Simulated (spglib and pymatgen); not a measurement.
Space group I4/mmm (No. 139); a = 4.2680 Å, b = 4.2680 Å, c = 16.6186 Å, α = 90.00°, β = 90.00°, γ = 90.00°

| atom | site | symmetry | x | y | z |
|---|---|---|---|---|---|
| Dy | 4e | 4mm | 0.0000 | 0.0000 | 0.3237 |
| Zr | 4c | mmm. | 0.0000 | 0.5000 | 0.0000 |
| Sb | 4e | 4mm | 0.0000 | 0.0000 | 0.1335 |

### Question
How many optical modes are there at Γ, of which symmetry, and which show in IR and Raman spectra?

### Answer
Point group 4/mmm, 6 atoms in the primitive cell, 18 modes. Γ = 2A1g + 2Eg + 3A2u + B2u + 4Eu. Acoustic: A2u + Eu. IR active: 2A2u + 3Eu. Raman active: 2A1g + 2Eg. Silent: B2u. (Labels as in phonopy's character tables, standard setting.)

Structure: Materials Project mp-5068, relaxed with DFT. (spglib and pymatgen; tolerance 0.01 Å.)
